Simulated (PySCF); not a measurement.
Gas-phase reaction: 4 GeHCl + 4 Cl2 + GeF4 = 3 GeCl4 + 2 GeH2F2

Method: PySCF energies plus ideal-gas RRHO corrections (1 bar). † marks an energy on the PBE0/def2-TZVP geometry and frequencies; other levels use their own. CCSD(T) freezes the core. All species are closed-shell singlets. Ge: all electrons, no relativistic terms. GeHCl, GeH2F2: computed as isolated molecules; such fragments, hydroxides, amides, oligomers or adducts are transient or little studied in the gas. CCSD(T) isn't extrapolated to the basis-set limit.

PBE/def2-SVP gives ΔH°(298 K) = -1618 kJ.

Question: What do ωB97X-V/def2-TZVP†, CCSD(T)/def2-TZVPP†, PBE0/def2-SVP† give?

Answer: ωB97X-V/def2-TZVP†: -1700 kJ; CCSD(T)/def2-TZVPP†: -1705 kJ; PBE0/def2-SVP†: -1735 kJ. For scale, ΔH°(298 K) is -1618 kJ at this level, -1633 kJ at ωB97M-V/def2-TZVP†, and runs from -1874 to -1198 kJ over the 20 levels computed († marks an energy on the PBE0/def2-TZVP geometry).
